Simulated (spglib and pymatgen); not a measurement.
# KCuPH2O5 structure problem

Data:

```xyz
40
Lattice="10.5988 0.0000 0.0000 0.0000 6.8778 0.0000 -0.3315 0.0000 6.8010" Properties=species:S:1:pos:R:3 pbc="T T T"
K      3.3278     6.3544     0.2435
K      6.9394     0.5234     6.5575
K      7.1052     2.9155     3.1570
K      3.1620     3.9623     3.6440
Cu    10.2814     2.0386     4.9022
Cu    -0.0141     4.8392     1.8988
Cu    -0.1799     5.4775     5.2994
Cu    10.4471     1.4003     1.5017
H      4.2397     0.9271     4.4751
H      6.0275     5.9507     2.3260
H      5.8618     4.3660     5.7265
H      4.4055     2.5118     1.0746
H      4.0688     1.9691     5.6537
H      6.1984     4.9087     1.1473
H      6.0326     5.4080     4.5478
H      4.2346     1.4698     2.2532
P      1.7020     0.2338     3.3951
P      8.5652     6.6439     3.4060
P      8.7310     3.6727     0.0054
P      1.5362     3.2051     6.7956
O      3.1724     0.2504     2.9972
O      7.0949     6.6274     3.8038
O      7.2606     3.6892     0.4033
O      3.0066     3.1885     6.3977
O      1.5084     6.0958     4.5621
O      8.7589     0.7820     2.2389
O      8.5931     2.6569     5.6394
O      1.6742     4.2209     1.1616
O      0.7999     6.6323     2.1593
O      9.4674     0.2455     4.6417
O      9.6331     3.1934     1.2412
O      0.6341     3.6844     5.5598
O      1.1936     1.6692     3.7365
O      9.0737     5.2086     3.0645
O      8.9079     5.1081     6.4651
O      1.3593     1.7697     0.3360
O      4.6295     1.2242     5.3286
O      5.6378     5.6535     1.4724
O      5.4720     4.6631     4.8729
O      4.7952     2.2146     1.9281
```

Task: What is the symmetry of this crystal? Give space group, standard cell and sites.

Result: Monoclinic, point group 2/m, Pearson symbol mP40; the primitive cell holds 40 atoms. Sites, in one of the equivalent choices of origin:

Space group P2₁/c (No. 14); a = 10.599 Å, b = 6.878 Å, c = 6.809 Å, α = γ = 90.00°, β = 92.79°

```json
[
 {"atom": "K", "site": "4e", "symmetry": "1", "x": "0.3151", "y": "0.9239", "z": "0.0358"},
 {"atom": "Cu", "site": "4e", "symmetry": "1", "x": "0.0074", "y": "0.7036", "z": "0.2792"},
 {"atom": "H", "site": "4e", "symmetry": "1", "x": "0.4206", "y": "0.3652", "z": "0.1580"},
 {"atom": "H", "site": "4e", "symmetry": "1", "x": "0.4099", "y": "0.2137", "z": "0.3313"},
 {"atom": "P", "site": "4e", "symmetry": "1", "x": "0.1762", "y": "0.0340", "z": "0.4992"},
 {"atom": "O", "site": "4e", "symmetry": "1", "x": "0.3131", "y": "0.0364", "z": "0.4407"},
 {"atom": "O", "site": "4e", "symmetry": "1", "x": "0.1633", "y": "0.6137", "z": "0.1708"},
 {"atom": "O", "site": "4e", "symmetry": "1", "x": "0.0854", "y": "0.9643", "z": "0.3175"},
 {"atom": "O", "site": "4e", "symmetry": "1", "x": "0.1298", "y": "0.2573", "z": "0.0494"},
 {"atom": "O", "site": "4e", "symmetry": "1", "x": "0.4613", "y": "0.3220", "z": "0.2835"}
]
```

Coordinates from mp-706287 of the Materials Project (computed, not measured). Analysis: spglib and pymatgen, 0.01 Å.
